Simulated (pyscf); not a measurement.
Elementary routes open to `[SiH3][GeH3]` + `[ClH]` in the gas phase (singlet surface):
A. `[SiH3][GeH2][Cl]` + `[H][H]` (Ge–H, Cl–H broken; Cl–Ge, H–H formed)
B. `[SiH4]` + `[Cl][GeH3]` (Ge–Si, Cl–H broken; H–Si, Cl–Ge formed)
C. `[SiH3][Cl]` + `[GeH4]` (Ge–Si, Cl–H broken; Cl–Si, Ge–H formed)

Single points on ωB97X-D3(BJ)/def2-SVP structures (PySCF, gas phase).

Question: Rank the routes by free-energy barrier at 600 K, lowest first, for ωB97M-D3(BJ)/def2-TZVP energies (ideal gas, 1 atm, RRHO with modes under 100 cm⁻¹ raised to 100, one conformer, R ln 2 for chiral ones without a mode under 150 cm⁻¹).

Answer: A (233.6 kJ/mol), C (239.6 kJ/mol), B (256.6 kJ/mol)

Route A is the fastest of these, ahead of the next by 6.0 kJ/mol. The most stable products are those of C (ΔG = -71.9 kJ/mol), whose barrier is 6.0 kJ/mol higher: the kinetic and the thermodynamic product differ. At 1200 K A is still the fastest. Only these routes are compared; each barrier is that of the saddle found, and lower ones may exist. Elements up to Kr have no core potential and no relativistic terms here.
